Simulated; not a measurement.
Species: NaH, net charge 0, singlet state. 
Coordinates optimised at B3LYP-D3(BJ)/def2-TZVP:
```
Na
H 1 1.8820
```
Charge 0, spin multiplicity 1.

Basis-set convergence of Hartree-Fock and CCSD(T) correlation energies (hartree) with the program. Cores are frozen in the correlated levels unless marked. No spin-orbit coupling. No relativistic terms.

```
basis       functions       E(HF)  E(corr, CCSD(T))
----------  ---------  ----------  ----------------
def2-SVP           20  -162.32442          -0.02937
def2-TZVPP         46  -162.38579          -0.03564
def2-QZVPP         88  -162.39285          -0.03728
```

Extrapolating the two largest sets (X = 3 and 4) as X^-3: E(corr) = (64·(-0.03728) - 27·(-0.03564))/37 = -0.0385 Eh, an estimate of the basis-set limit. The largest set recovers 96.9 % of it, the smallest 76.3 %.
